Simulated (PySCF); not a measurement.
Gas-phase reaction: GeH2 + 2 H + 3 GeCl4 ⇌ 4 GeHCl3

Energies from PySCF (xtb for GFN2), thermal terms from the rigid-rotor harmonic-oscillator model, ideal gas at 1 bar. † marks an energy on the PBE0/def2-TZVP geometry and frequencies; other levels use their own. CCSD(T) freezes the core. 6-31G* has spherical d functions here. Open shells (unrestricted): H (multiplicity 2); the rest are closed-shell singlets. GFN2 has no spin-polarisation term. B3LYP is the form with VWN-RPA correlation. Ge: all electrons, no relativistic terms. GeH2: computed as isolated molecules; such fragments, hydroxides, amides, oligomers or adducts are transient or little studied in the gas. CCSD(T) isn't extrapolated to the basis-set limit.

CCSD(T)/def2-TZVPP† gives ΔH°(298 K) = -630 kJ.

What do GFN2-xTB, HF/6-31G*, B3LYP/6-31G* give?

GFN2-xTB: -655 kJ; HF/6-31G*: -537 kJ; B3LYP/6-31G*: -623 kJ. For scale, ΔH°(298 K) is -630 kJ at this level, -620 kJ at ωB97M-V/def2-TZVP†, and runs from -680 to -537 kJ over the 20 levels computed.
